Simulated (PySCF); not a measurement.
Gas-phase reaction: 2 SiCl₂F₂ = SiCl₂ + 2 Cl + SiF₄

Method: PySCF energies plus ideal-gas RRHO corrections (1 bar). † marks an energy on the PBE0/def2-TZVP geometry and frequencies; other levels use their own. MP2 and CCSD(T) freeze the core. 6-31G* has spherical d functions here. Open shells (unrestricted): Cl (multiplicity 2, electronic degeneracy 6); the rest are closed-shell singlets. Spin-orbit splitting is ignored; it lowers the true energy and changes the entropy of Cl. B3LYP is the form with VWN-RPA correlation. MP2 isn't extrapolated to the basis-set limit; its ΔH°(298 K) is 706.0 kJ in def2-SVP and 760.0 kJ in def2-TZVPP. CCSD(T) isn't extrapolated to the basis-set limit; its ΔH°(298 K) is 660.4 kJ in def2-SVP and 707.7 kJ in def2-TZVPP. The harmonic model lacks anharmonicity and excited electronic states, which grow with temperature; levels with a mode under 35 cm⁻¹ are left out.

| level | ΔE electronic, kJ | ΔH°(298 K), kJ | ΔS°(298 K), J/K | ΔG°(1600 K), kJ |
|---|---|---|---|---|
| B3LYP/6-31G* | 670 | 664 | 257 | 259 |
| B3LYP/def2-TZVP† | 688 | 682 | 256 | 277 |
| CCSD(T)/def2-SVP† | 667 | 660 | 256 | 256 |
| HF/6-31G* | 547 | 540 | 259 | 129 |
| HF/def2-TZVP† | 578 | 572 | 256 | 168 |
| M06-2X/def2-TZVP† | 735 | 729 | 256 | 325 |
| MP2/def2-SVP† | 712 | 706 | 256 | 301 |
| PBE0/def2-QZVP† | 737 | 731 | 256 | 326 |
| r2SCAN/def2-TZVP† | 762 | 756 | 256 | 351 |
| ωB97M-V/def2-TZVP† | 746 | 740 | 256 | 335 |
ΔH° is lowest at HF/6-31G* and highest at r2SCAN/def2-TZVP†. No reference value is set beside these.
